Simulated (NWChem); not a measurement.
```tsv
	SMILES	formula	geometry optimised at
A	[AlH2][GeH3]	AlGeH5	B3LYP/6-31G* (spherical d)
B	F[SiH2][SiH3]	Si2H5F	PBE-D3(BJ)/def2-SVP
C	[Li][CH3]	CH3Li	PBE0-D3(BJ)/def2-TZVP
D	C#C[SiH2][SiH2]Cl	C2H5ClSi2	PBE0/def2-SVP
```

Rank by dipole moment, lowest first, as NWChem gives it at TPSS/6-31G*. Flexible species stand in one conformer each, which need not be the lowest.

A (0.50 D), B (1.22 D), D (1.59 D), C (4.94 D)
